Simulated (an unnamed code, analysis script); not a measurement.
# MnPd: E(M) from dE/dM

For MnPd, rebuild E(M) from the holding fields alone, and find where a free run should settle.

Main program and level: unnamed code; PBEsol, PAW set soft_1 (files made for PBE).

## 1. Starting point

It takes space group P4/mmm (No. 123, tetragonal). Conventional cell: a = 2.877 Å, b = 2.877 Å, c = 3.585 Å, α = 90.00°, β = 90.00°, γ = 90.00°. Nearest to Mn lie 8 Pd at 2.71 Å and 4 Mn at 2.88 Å. Nearest to Pd lie 8 Mn at 2.71 Å and 4 Pd at 2.88 Å. Farther neighbours are not listed.

As a file:

```cif
data_structure
_symmetry_space_group_name_H-M 'P 1'
_symmetry_Int_Tables_number 1
_cell_length_a 2.8770
_cell_length_b 2.8770
_cell_length_c 3.5850
_cell_angle_alpha 90.000
_cell_angle_beta 90.000
_cell_angle_gamma 90.000
_cell_volume 29.67
loop_
_atom_site_label
_atom_site_type_symbol
_atom_site_fract_x
_atom_site_fract_y
_atom_site_fract_z
_atom_site_occupancy
Mn1 Mn 0.00000 0.00000 0.00000 1
Pd2 Pd 0.50000 0.50000 0.50000 1
```

## 2. One of the runs

Input file input.yaml:

```yaml
crystal:
  lattice:
    - [2.877, 0.0, 0.0]
    - [0.0, 2.877, 0.0]
    - [0.0, 0.0, 3.585]
  atoms:
    - { symbol: Mn, position: [0.0, 0.0, 0.0], spin: 0.556 }
    - { symbol: Pd, position: [0.5, 0.5, 0.5] }
magnetization:
  spin_polarized: true
  initial_magnetization: 0.556
  spin_locking: { lock_magnetization: hard }
kpoints:
  mp_grid: { grid: [13, 13, 11] }
hamiltonian:
  xc: pbesol
  pseudopotentials: { kind: paw, paw: { folder: soft_1 }, xc_functional: pbe }
scf:
  occupations: { method: fermi_dirac, width: 0.05 }
  max_iter: 120
  convergence: { dr2_threshold: 1.0e-08 }
  lower_state_search: "off"
basis:
  ecutwfc: 420.0
```

Launch:

```sh
$ dft run input.yaml --threads 1 --pin off --max-ram 2560MiB --backend cpu --events-out ev --progress --plain --runs-dir out
```

Numbers of over 12 decimals in the logs are rounded to 6 here.

The log of the run:

```text
Engine: dft, x86_64-unknown-linux-gnu
Pseudopotentials: kind: paw
Pseudopotential: Mn, paw, valence charge 15, recommended cutoff 420 eV (normal), soft_1/Mn.paw
Pseudopotential: Pd, paw, valence charge 18, recommended cutoff 420 eV (normal), soft_1/Pd.paw
Functional definition: PBEsol
  exchange = pbesol_x
  correlation = pbesol_c
Crystal: 2 atoms, lattice volume = 29.674 Å³
[...]
E_nonlocal   = 828.178011
  E_hartree    = 1537.312482
  E_xc         = -244.485993
  E_vxc        = -311.796290  (∫ρ·V_xc dr)
  E_paw        = -5039.306024  (= ΣΔE_a)
  E_vpaw       = -770.178924  (= ΣTr[D̂ρ^β])
  E_aug_tail   = 0.000315  (compensation charges beyond the density's cutoff)
  E_ewald      = -4627.888324
  E_core_change = 0.472176  (= ΣΔE_core)
  E_smearing   = -0.037651  (= −TS)
  E_closure    = 0.000000  (closes the sum)
  Σ components = -10774.406829   (vs F -10774.406829, Δ=0.00e0)
[key lines of the parts left out:]
SCF converged after 19 iterations
Magnetization: 0.5560 μB (16.7780 up, 16.2220 down)
Free energy (F): -10774.406829 eV
Fermi energy:    16.730204 (↑ 16.527021, ↓ 16.933387) eV
```

Elapsed: 59 s, on 1 thread of Intel Xeon at 2.50GHz (Skylake/Cascade Lake), shared host; peak memory 0.4 GiB.

## 3. The table

The runs differ in the fixed total moment M alone. Energies count from a run without spin. The field is B = (E_F↑ − E_F↓)/2μB.

| M (μB a cell) | E (meV a cell) | B (T) |
| --- | --- | --- |
| 0.556 | -77.26 | -3510 |
| 1.111 | ? | -4642 |
| 1.667 | -365.71 | -4853 |
| 2.222 | -528.33 | -5380 |
| 2.778 | -716.01 | -6398 |
| 3.333 | -938.07 | -7138 |
| 3.889 | -1151.57 | -5787 |
| 4.444 | -1236.74 | 1802 |
| 5 | -996.41 | 12828 |

Wanted: E at M = 1.111 μB.

## 4. The relation

Moving δN electrons from the down to the up channel costs (E_F↑ − E_F↓) δN and raises M by 2 μB δN, so dE/dM = (E_F↑ − E_F↓)/2μB = B, and one tesla is 0.05788 meV per μB. Between neighbours the trapezoid rule gives ΔE ≈ ½ (B₁ + B₂) ΔM × 0.05788:

| from M | to M | ΔE by the rule (meV) | ΔE of the runs (meV) |
| --- | --- | --- | --- |
| 0.556 | 1.111 | -130.94 | ? |
| 1.111 | 1.667 | -152.79 | ? |
| 1.667 | 2.222 | -164.37 | -162.62 |
| 2.222 | 2.778 | -189.52 | -187.68 |
| 2.778 | 3.333 | -217.42 | -222.06 |
| 3.333 | 3.889 | -207.98 | -213.50 |
| 3.889 | 4.444 | -64.00 | -85.17 |
| 4.444 | 5 | 235.43 | 240.33 |

So E(1.111) ≈ -77.26 + ½ × (-3510 + -4642) × 0.555 × 0.05788 = -208.2 meV.

## 5. Where the field vanishes

B changes sign from negative to positive between 3.889 and 4.444 μB, a minimum of E. Linear interpolation puts B = 0 at M = 3.889 + 5787 × 0.555 / 7589 = 4.31 μB.

## 6. Summary of results

| Property | Result |
| --- | --- |
| predicted energy | -208 meV |
| computed energy | -212 meV |
| moment at B = 0, by hand and by a free run | 4.31 and 4.34 μB |

The rule predicts -208.2 meV, and the run gave -212.0 meV; the trapezoid rule takes B as linear between the points. A free run settled at 4.34 μB, against 4.31 μB by hand. Only parallel starts were used; spin–orbit coupling and spin fluctuations are left out. Energies are free energies at a smearing of 0.05 eV, and with partly filled levels differences shift, at times strongly, as the smearing goes to zero. In doubt: the program's search for lower states was switched off, so a lower magnetic state than those reached may exist.

[Logs and program files are shortened in this print: banners, set-up blocks, solver, clock and traceback lines can be left out without a mark of their own.]

[Logs are printed without paths, hosts, clocks, repeated set-up lines and the standing remarks that a program may print on its own settings, such as how far it seeks lower states.]

[Hosts, paths, dates, database ids (printed as entryN), source tags and the programs' standing remarks are cut or masked in the printed files.]
